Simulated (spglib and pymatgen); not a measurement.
An unreduced description of a crystal follows.

```
Hf6Ga16Pd7
1.0
    4.39458     6.39969    -4.16871
   -1.02184     8.39044     2.49055
    2.17742    -2.18492     8.25418
Ga Hf Pd
16 6 7
Direct
  0.06774   0.16121   0.90624
  0.06774   0.48007   0.58738
  0.63012   0.45536   0.68743
  0.70546   0.16121   0.90624
  0.06774   0.79893   0.90624
  0.63012   0.69888   0.44391
  0.06774   0.48007   0.22510
  0.70546   0.84235   0.22510
  0.14308   0.69888   0.44391
  0.14308   0.94240   0.20039
  0.70546   0.16121   0.54396
  0.63012   0.94240   0.68743
  0.14308   0.94240   0.68743
  0.63012   0.69888   0.93095
  0.70546   0.48007   0.22510
  0.14308   0.18592   0.44391
  0.38660   0.50613   0.25116
  0.38660   0.50613   0.88018
  0.75758   0.13515   0.25116
  0.01562   0.50613   0.88018
  0.38660   0.13515   0.88018
  0.38660   0.13515   0.25116
  0.88660   0.32064   0.56567
  0.38660   0.82064   0.06567
  0.38660   0.82064   0.56567
  0.88660   0.82064   0.56567
  0.38660   0.32064   0.56567
  0.88660   0.32064   0.06567
  0.88660   0.82064   0.06567
```

Question: What is the symmetry of this crystal? Give space group, standard cell and sites.

Answer: Cubic, point group m-3m, Pearson symbol cF116; the primitive cell holds 29 atoms. Sites, in one of the equivalent choices of origin:

Space group Fm-3m (No. 225); a = 12.4617 Å, b = 12.4617 Å, c = 12.4617 Å, α = 90.00°, β = 90.00°, γ = 90.00°

| atom | site | symmetry | x | y | z |
|---|---|---|---|---|---|
| Hf | 24e | 4m.m | 0.0000 | 0.0000 | 0.3145 |
| Ga | 32f | .3m | 0.1218 | 0.1218 | 0.1218 |
| Ga | 32f | .3m | 0.3406 | 0.3406 | 0.3406 |
| Pd | 4a | m-3m | 0.0000 | 0.0000 | 0.0000 |
| Pd | 24d | m.mm | 0.0000 | 0.2500 | 0.2500 |

Structure: Materials Project mp-1192479, relaxed with DFT. Worked out with spglib and pymatgen to 0.01 Å.
